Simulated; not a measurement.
Input for the program: U-PBE/def2-TZVPP on NaH, a point of a bond scan (R = 5.081 Å).

Input for the program:
```yaml
crystal:
  periodic: [false, false, false]
  atoms:
    - {symbol: Na, position_ang: [-0.00000000, -0.00000000, -0.15682912]}
    - {symbol: H, position_ang: [0.00000000, 0.00000000, 4.92443431]}
basis:
  gaussian:
    orbitals: def2-TZVPP
hamiltonian:
  xc: {name: PBE}
magnetization: {spin_polarized: true, initial_magnetization: 0}
```

The head of its log:

```
WARN dft: RAYON_NUM_THREADS=2 ignored (pool sized by the plan → 2); use --threads N
Functional definition: PBE
integrals: 0.01 GiB planned
336 factors; their error is unknown
mean field: 0.11 GiB planned
mean field evaluation 1: about -4421.9100 eV, gradient 1.3e1 eV
mean field evaluation 2: about -4413.5373 eV, gradient 1.1e1 eV
```

**Question.** What total energy does the run end on?

**Answer.** -162.6606 hartree. Its determinant has ⟨S²⟩ = 0.87, a mixture of spin states.
